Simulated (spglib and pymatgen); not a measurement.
**SiCl2: a form to analyse**

Here is the system:

```yaml
crystal:
  lattice:
    - [4.02709, 0.00000, 0.00000]
    - [0.00000, 7.18940, 0.00000]
    - [0.00000, 0.00000, 13.79623]
  atoms:
    - { symbol: Si, position: [0.47549, 0.33623, 0.51075] }
    - { symbol: Si, position: [0.02451, 0.66377, 0.01075] }
    - { symbol: Si, position: [0.97549, 0.16377, 0.48925] }
    - { symbol: Si, position: [0.52451, 0.83623, 0.98925] }
    - { symbol: Cl, position: [0.47339, 0.55104, 0.41177] }
    - { symbol: Cl, position: [0.02661, 0.44896, 0.91177] }
    - { symbol: Cl, position: [0.97339, 0.94896, 0.58823] }
    - { symbol: Cl, position: [0.52661, 0.05104, 0.08823] }
    - { symbol: Cl, position: [0.47371, 0.44242, 0.64967] }
    - { symbol: Cl, position: [0.02629, 0.55758, 0.14967] }
    - { symbol: Cl, position: [0.97371, 0.05758, 0.35033] }
    - { symbol: Cl, position: [0.52629, 0.94242, 0.85033] }
```

Question: Find the space group, the conventional cell and the occupied Wyckoff positions.

Answer: Orthorhombic, point group 222, Pearson symbol oP12; the primitive cell holds 12 atoms. Sites, in one of the equivalent choices of origin:

Space group P2₁2₁2₁ (No. 19); a = 4.0271 Å, b = 7.1894 Å, c = 13.7962 Å, α = 90.00°, β = 90.00°, γ = 90.00°

```json
[
 {"atom": "Si", "site": "4a", "symmetry": "1", "x": "0.0245", "y": "0.6638", "z": "0.0108"},
 {"atom": "Cl", "site": "4a", "symmetry": "1", "x": "0.5266", "y": "0.0510", "z": "0.0882"},
 {"atom": "Cl", "site": "4a", "symmetry": "1", "x": "0.0263", "y": "0.5576", "z": "0.1497"}
]
```

The structure is the DFT-relaxed one (GGA, GGA+U or r2SCAN) of Materials Project entry mp-29174. Worked out with spglib and pymatgen to 0.01 Å.
